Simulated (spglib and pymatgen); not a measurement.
## Cs2KYBr6: a form to analyse

```yaml
crystal:
  lattice:
    - [0.00000, 5.96978, 5.96978]
    - [5.96978, 0.00000, 5.96978]
    - [5.96978, 5.96978, 0.00000]
  atoms:
    - { symbol: K, position: [0.50000, 0.50000, 0.50000] }
    - { symbol: Cs, position: [0.75000, 0.75000, 0.75000] }
    - { symbol: Cs, position: [0.25000, 0.25000, 0.25000] }
    - { symbol: Y, position: [0.00000, 0.00000, 0.00000] }
    - { symbol: Br, position: [0.76551, 0.23449, 0.23449] }
    - { symbol: Br, position: [0.23449, 0.76551, 0.76551] }
    - { symbol: Br, position: [0.23449, 0.76551, 0.23449] }
    - { symbol: Br, position: [0.76551, 0.23449, 0.76551] }
    - { symbol: Br, position: [0.23449, 0.23449, 0.76551] }
    - { symbol: Br, position: [0.76551, 0.76551, 0.23449] }
```

Question: Give the reciprocal lattice vectors (with 2π) and the volume of the Brillouin zone.

Answer: rows in 1/Å:
```
-0.5262   0.5262   0.5262
 0.5262  -0.5262   0.5262
 0.5262   0.5262  -0.5262
```

Zone volume 0.5830 Å⁻³.

Question: How many irreducible k-points remain of a Γ-centred 4×4×4 mesh, with time reversal?

Answer: 8 of 64.

Coordinates from mp-1112842 of the Materials Project (computed, not measured). (spglib and pymatgen; tolerance 0.01 Å.)
